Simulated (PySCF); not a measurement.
Gas-phase reaction: 2 AlCl2 → 2 AlCl + Cl2

Computed with PySCF and rigid-rotor harmonic-oscillator thermochemistry at 1 bar. Table values come from the NASA 1993 polynomials. After a fit of one offset per element over all species, the range-separated, M06-2X, PBE0/def2-QZVP and CCSD(T)/def2-TZVPP enthalpies, where run, lie to one side of the table for AlCl2 (+44 kJ/mol), AlCl (-22 kJ/mol): a fault of the table's entry, another state or a shared error of the levels is possible; this was not checked at source. † marks an energy on the PBE0/def2-TZVP geometry and frequencies. MP2 freezes the core. Open shells (unrestricted): AlCl2 (multiplicity 2); the rest are closed-shell singlets. B3LYP is the form with VWN-RPA correlation. For this reaction the table lies outside the span of B3LYP, CCSD(T), M06-2X, MP2, PBE0, r2SCAN, ωB97M-V, ωB97X-V in their largest bases here; which side is off was not settled. MP2 isn't extrapolated to the basis-set limit; its ΔH°(298 K) is 406.4 kJ in def2-SVP and 388.9 kJ in def2-TZVPP. The harmonic model lacks anharmonicity and excited electronic states, which grow with temperature; levels with a mode under 35 cm⁻¹ are left out. The table's entry may be an old estimate for AlCl2, AlCl (not checked at source).

log10 K (1 bar standard state):

| T (K) | table | B3LYP/def2-TZVP† | BLYP/def2-TZVP† | HF/def2-TZVP† | MP2/def2-TZVPP† | PBE0/def2-QZVP† |
|---|---|---|---|---|---|---|
| 500 | -42.6 | -29.3 | -26.8 | -39.7 | -35.5 | -32.9 |
| 600 | -34.6 | -23.6 | -21.4 | -32.2 | -28.7 | -26.6 |
| 800 | -24.7 | -16.4 | -14.8 | -22.9 | -20.3 | -18.6 |
| 1800 | -8.1 | -4.5 | -3.8 | -7.4 | -6.2 | -5.5 |
| 2500 | -4.4 | -1.9 | -1.4 | -4.0 | -3.1 | -2.6 |
Ten kJ in ΔG° is worth 1.04 decades in K at 500 K and 0.21 at 2500 K.
